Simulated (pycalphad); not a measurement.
# Effect of Cu content in Al-Li-Cu

Source of the numbers: pycalphad with the COST 507 light-alloy database (1999); pressure 1 atm. The database dates from 1999; later assessments differ in places, in temperatures and in the compounds included. Amounts are mole fractions of atoms. Diffusion is slow at the low end, where real alloys seldom reach equilibrium.

```tsv
alloy	liquidus (K)	first solid	solidus (K)	phases at 500 K
Al-0.6Li-0.06Cu (at.%)	933	FCC_A1	930	FCC_A1 1.00, ALCULI_T1 under 0.01
Al-0.6Li-0.23Cu (at.%)	…	FCC_A1	…	FCC_A1 0.99, ALCULI_TB 0.01
Al-0.6Li-0.46Cu (at.%)	931	FCC_A1	904	FCC_A1 0.99, ALCULI_TB 0.01
Al-0.6Li-0.69Cu (at.%)	930	FCC_A1	891	FCC_A1 0.98, ALCULI_TB 0.02
Al-0.6Li-0.92Cu (at.%)	928	FCC_A1	878	FCC_A1 0.97, ALCULI_TB 0.03
```

Problem. Some entries are withheld; supply them.

Solution. 
- Al-0.6Li-0.23Cu (at.%), liquidus (K): 932
- Al-0.6Li-0.23Cu (at.%), solidus (K): 919

Database names, with the compositions (at.%) that they take in these runs: ALCULI_T1: Al 50 Li 25 Cu 25; ALCULI_TB: Al 60 Cu 32 Li 8. FCC_A1 is fcc.
